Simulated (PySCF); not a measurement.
Gas-phase reaction: 3 WOF4 + 2 O3 ⇌ 3 WO2F2 + 3 F2O

Energies from PySCF, thermal terms from the rigid-rotor harmonic-oscillator model, ideal gas at 1 bar. † marks an energy on the PBE0/def2-TZVP geometry and frequencies. CCSD(T) freezes the core. All species are closed-shell singlets. W: scalar-relativistic def2 core potential, no spin-orbit coupling. WO2F2: computed as isolated molecules; such fragments, hydroxides, amides, oligomers or adducts are transient or little studied in the gas. CCSD(T) isn't extrapolated to the basis-set limit. Strong static correlation: O3. Warning, large T1 diagnostic: O3, WO2F2, WOF4 (CCSD(T)/def2-SVP†, CCSD(T)/def2-TZVPP†).

```csv
level,"ΔH°(298 K), kJ"
BLYP/def2-TZVP†,?
CCSD(T)/def2-SVP†,1034
CCSD(T)/def2-TZVPP†,?
LDA/def2-TZVP†,1091
ωB97X-V/def2-TZVP†,976
```

Question: What belongs in the gaps?

Answer: 
- BLYP/def2-TZVP†, ΔH°(298 K), kJ: 953
- CCSD(T)/def2-TZVPP†, ΔH°(298 K), kJ: 998
